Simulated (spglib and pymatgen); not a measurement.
Total pair distribution g(r) of the ideal crystal, all pairs weighted alike, broadened by a Gaussian of σ = 0.08 Å:

```
r (Å) | g(r)
      2.2 |  0.00
      2.3 |  0.01
      2.4 | # 0.43
      2.5 | ############## 4.50
      2.6 | ############################## 9.92
      2.7 | ############## 4.59
      2.8 | # 0.45
      2.9 |  0.01
      3.0 |  0.00
      3.1 |  0.02
      3.2 | # 0.34
      3.3 | ###### 1.85
      3.4 | ################### 6.36
      3.5 | ######################## 7.88
      3.6 | ####### 2.23
      3.7 |  0.13
      3.8 |  0.00
      3.9 |  0.00
      4.0 |  0.00
      4.1 |  0.04
      4.2 | ## 0.79
      4.3 | ########## 3.17
      4.4 | ######## 2.67
      4.5 | # 0.47
      4.6 |  0.12
      4.7 | #### 1.19
      4.8 | ######### 2.90
      4.9 | #### 1.48
      5.0 |  0.16
      5.1 |  0.00
      5.2 |  0.00
      5.3 |  0.02
      5.4 | ## 0.62
      5.5 | ########## 3.34
      5.6 | ########### 3.79
      5.7 | ### 0.90
      5.8 |  0.12
      5.9 | ### 1.01
      6.0 | ######## 2.74
```

Task: Pick the candidate that matches the pair distribution.
A. TaSe2, P-3m1 (No. 164), a = b = 3.5098 Å, c = 6.5996 Å, α = β = 90.00°, γ = 120.00°
B. TaSe2, R3m, hexagonal axes (No. 160), a = b = 3.4718 Å, c = 20.2178 Å, α = β = 90.00°, γ = 120.00°
C. TaSe2, R-3m, hexagonal axes (No. 166), a = b = 3.5088 Å, c = 19.9370 Å, α = β = 90.00°, γ = 120.00°
D. TaSe2, Fmm2 (No. 42), a = 3.4726 Å, b = 24.3135 Å, c = 6.0176 Å, α = β = γ = 90.00°

Result: D, TaSe2, Fmm2 (No. 42), a = 3.4726 Å, b = 24.3135 Å, c = 6.0176 Å, α = β = γ = 90.00°

Other candidates: TaSe2, DFT-relaxed, Materials Project mp-11324; TaSe2, DFT-relaxed, Materials Project mp-567724; TaSe2, DFT-relaxed, Materials Project mp-7834.

Coordinates from mp-8954 of the Materials Project (computed, not measured). (spglib and pymatgen; tolerance 0.01 Å.)
